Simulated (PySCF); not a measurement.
Gas-phase reaction: 2 SnF₂ + S₂ = 2 SnS + 4 F

Method: PySCF energies plus ideal-gas RRHO corrections (1 bar). † marks an energy on the PBE0/def2-TZVP geometry and frequencies. CCSD(T) freezes the core. Open shells (unrestricted): S₂ (multiplicity 3), F (multiplicity 2, electronic degeneracy 6); the rest are closed-shell singlets. Spin-orbit splitting is ignored; it lowers the true energy and changes the entropy of F. Sn: scalar-relativistic def2 core potential, no spin-orbit coupling. CCSD(T) isn't extrapolated to the basis-set limit; its ΔH°(298 K) is 1274.0 kJ in def2-SVP and 1394.6 kJ in def2-TZVPP. The harmonic model lacks anharmonicity and excited electronic states, which grow with temperature; levels with a mode under 35 cm⁻¹ are left out. Warning, large T1 diagnostic: SnS (CCSD(T)/def2-TZVPP†).

```json
[
 {"level": "CCSD(T)/def2-TZVPP†", "ΔE electronic, kJ": "1400", "ΔH°(298 K), kJ": "1395", "ΔS°(298 K), J/K": "337", "ΔG°(800 K), kJ": "1121"},
 {"level": "PBE/def2-TZVP†", "ΔE electronic, kJ": "1554", "ΔH°(298 K), kJ": "1549", "ΔS°(298 K), J/K": "337", "ΔG°(800 K), kJ": "1276"},
 {"level": "r2SCAN/def2-TZVP†", "ΔE electronic, kJ": "1497", "ΔH°(298 K), kJ": "1492", "ΔS°(298 K), J/K": "337", "ΔG°(800 K), kJ": "1219"},
 {"level": "LDA/def2-TZVP†", "ΔE electronic, kJ": "1793", "ΔH°(298 K), kJ": "1788", "ΔS°(298 K), J/K": "337", "ΔG°(800 K), kJ": "1515"},
 {"level": "ωB97M-V/def2-TZVP†", "ΔE electronic, kJ": "1484", "ΔH°(298 K), kJ": "1478", "ΔS°(298 K), J/K": "337", "ΔG°(800 K), kJ": "1205"},
 {"level": "ωB97X-V/def2-TZVP†", "ΔE electronic, kJ": "1502", "ΔH°(298 K), kJ": "1496", "ΔS°(298 K), J/K": "337", "ΔG°(800 K), kJ": "1223"}
]
```
ΔH° is lowest at CCSD(T)/def2-TZVPP† and highest at LDA/def2-TZVP†. No reference value is set beside these.
